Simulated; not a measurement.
Bond stretch in Mg₂, singlet.

- RMP2 = MP2 on RHF/cc-pVTZ, frozen core
- RCCSD = CCSD on RHF/cc-pVTZ, frozen core run with an electronic-structure code
- RCCSD(T) = CCSD(T) on RHF/cc-pVTZ, frozen core run with an electronic-structure code
- UMP2 = MP2 on UHF/cc-pVTZ, frozen core
- UCCSD = CCSD on UHF/cc-pVTZ, frozen core
- UCCSD(T) = CCSD(T) on UHF/cc-pVTZ, frozen core
- MRCISD+Q = FIC MRCISD+Q on CASSCF(4,8)/cc-pVTZ, frozen core
- NEVPT2 = SC NEVPT2 on CASSCF(4,8)/cc-pVTZ, frozen core
- NEVPT4(SD) = FIC NEVPT4(SD) on CASSCF(4,8)/cc-pVTZ, frozen core
- RCCSDT = CCSDT on RHF/cc-pVTZ, frozen core run with an electronic-structure code
- RCCSDT(Q) = CCSDT(Q) on RHF/cc-pVTZ, frozen core
- UCCSDT = CCSDT on UHF/cc-pVTZ, frozen core
- UCCSDT(Q) = CCSDT(Q) on UHF/cc-pVTZ, frozen core run with an electronic-structure code
- RKS-CAM-B3LYP = restricted CAM-B3LYP/cc-pVTZ
- UKS-CAM-B3LYP = unrestricted CAM-B3LYP/cc-pVTZ run with an electronic-structure code
- RKS-BLYP = restricted BLYP/cc-pVTZ
- UKS-BLYP = unnamed code with unrestricted BLYP/cc-pVTZ
- RKS-PBE = restricted PBE/cc-pVTZ
- UKS-PBE = unnamed code with unrestricted PBE/cc-pVTZ
- FCI = full CI/cc-pVTZ, frozen core

All curves are set to zero at 3.99 Å and compared with full CI in the same basis at 3.99, 4.17, 4.50, 4.84, 5.38, 5.88, 6.44, 7.13, 7.95, 8.76, 9.78, 10.72 Å.

Problem. Which method stays most parallel to full CI over these points, and which least?

Solution. UCCSDT(Q) has the smallest spread and UKS-PBE the largest. In order (kJ/mol): UCCSDT(Q) 0.04, RCCSDT(Q) 0.04, UCCSDT 0.19, RCCSDT 0.19, UMP2 0.84, RMP2 0.84, MRCISD+Q 0.87, RCCSD(T) 0.92, UCCSD(T) 0.92, NEVPT4(SD) 1.34, NEVPT2 3.24, UKS-BLYP 3.46, RKS-BLYP 3.46, RCCSD 3.58, UCCSD 3.58, RKS-CAM-B3LYP 4.15, UKS-CAM-B3LYP 4.15, RKS-PBE 6.54, UKS-PBE 6.54.

Errors against full CI at some of the points (kJ/mol):

```
method         4.84 Å  5.88 Å  7.95 Å  9.78 Å  10.72 Å
-------------  ------  ------  ------  ------  -------
UCCSDT(Q)         0.0     0.0     0.0     0.0      0.0
RCCSDT(Q)         0.0     0.0     0.0     0.0      0.0
UCCSDT           -0.1    -0.2    -0.2    -0.2     -0.2
RCCSDT           -0.1    -0.2    -0.2    -0.2     -0.2
UMP2             -0.7    -0.8    -0.8    -0.8     -0.8
RMP2             -0.7    -0.8    -0.8    -0.8     -0.8
MRCISD+Q         -0.5    -0.8    -0.9    -0.9     -0.9
RCCSD(T)         -0.6    -0.8    -0.9    -0.9     -0.9
UCCSD(T)         -0.6    -0.8    -0.9    -0.9     -0.9
NEVPT4(SD)       -0.8    -1.2    -1.3    -1.3     -1.3
NEVPT2           -2.1    -2.9    -3.2    -3.2     -3.2
UKS-BLYP         -0.5    -1.8    -3.2    -3.4     -3.4
RKS-BLYP         -0.5    -1.8    -3.2    -3.4     -3.4
RCCSD            -2.2    -3.2    -3.5    -3.6     -3.6
UCCSD            -2.2    -3.2    -3.5    -3.6     -3.6
RKS-CAM-B3LYP    -1.9    -3.1    -4.0    -4.1     -4.1
UKS-CAM-B3LYP    -1.9    -3.1    -4.0    -4.1     -4.1
RKS-PBE           5.0     6.4     6.5     6.5      6.5
UKS-PBE           5.0     6.4     6.5     6.5      6.5
```

At the minimum RCCSD, UCCSD, NEVPT4(SD) lies far from FCI: another state is possible. The unrestricted determinant behind UMP2, UCCSD, UCCSD(T), UCCSDT, UCCSDT(Q) is spin-contaminated at 2.74 to 3.74 Å (<S²> up to 0.6, against 0.00 for a pure singlet).
